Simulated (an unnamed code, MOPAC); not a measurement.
Gas-phase reaction in SMILES: COB(C)C → C[B]OC + [CH3] (CH3) (the B-C bond breaks)

Wanted: bond dissociation energy (enthalpy at 298 K), in kcal/mol. Conventions: dispersion terms only where a functional's name holds one; open shells spin-unrestricted; valence correlation only; 6-311+G** with 5d; non-relativistic; no spin-orbit coupling. Basis-set limits of correlation are two-point, X^-3; Hartree-Fock from the larger set. First-principles rows: single points at B3LYP-D3(BJ) geometries (unnamed code), with unscaled harmonic terms from B3LYP/6-31G* (unnamed code) at its own minima. Semi-empirical rows: MOPAC heats of formation at their own minima for 298 K.

```json
[
 {"species": "COB(C)C", "coefficient": "-1", "E at B3LYP/6-311+G** (unnamed code), Eh": "-219.94225", "E at wB97X-V/def2-TZVPD (unnamed code), Eh": "-219.88604", "H(298 K) - E, kcal/mol": "81.25", "heat of formation at PM3 (MOPAC), kcal/mol": "-95.05"},
 {"species": "C[B]OC", "coefficient": "+1", "E at B3LYP/6-311+G** (unnamed code), Eh": "-179.92896", "E at wB97X-V/def2-TZVPD (unnamed code), Eh": "-179.87839", "H(298 K) - E, kcal/mol": "55.71", "heat of formation at PM3 (MOPAC), kcal/mol": "-42.05"},
 {"species": "[CH3] (CH3)", "coefficient": "+1", "E at B3LYP/6-311+G** (unnamed code), Eh": "-39.85516", "E at wB97X-V/def2-TZVPD (unnamed code), Eh": "-39.83594", "H(298 K) - E, kcal/mol": "21.26", "heat of formation at PM3 (MOPAC), kcal/mol": "27.95"}
]
```

Coupled cluster (unnamed code) is a level with limits of its own, used here on species with T1 under 0.025 (0.045 for open shells) and stable references: CCSD(T)/CBS(cc-pVTZ,cc-pVQZ). Value to compare with, CCSD(T)/CBS(cc-pVTZ,cc-pVQZ) (unnamed code): 102.4 kcal/mol. 1 Eh = 627.5095 kcal/mol.

Task: Work the quantity out at each level, and compare with CCSD(T)/CBS(cc-pVTZ,cc-pVQZ) (unnamed code).

Result: 
- B3LYP/6-311+G**: the sum of coefficient times E is 0.15813 Eh, or 99.23 kcal/mol; the thermal terms add -4.28. Result: 94.9 kcal/mol. Its difference against CCSD(T)/CBS(cc-pVTZ,cc-pVQZ) (unnamed code) is -7.5 kcal/mol.
- wB97X-V/def2-TZVPD: the sum of coefficient times E is 0.17171 Eh, or 107.75 kcal/mol; the thermal terms add -4.28. Result: 103.5 kcal/mol. Its difference against CCSD(T)/CBS(cc-pVTZ,cc-pVQZ) (unnamed code) is 1.1 kcal/mol.
- PM3: the sum of coefficient times heat of formation is 80.95 kcal/mol; it needs no thermal term. Its difference against CCSD(T)/CBS(cc-pVTZ,cc-pVQZ) (unnamed code) is -21.4 kcal/mol.
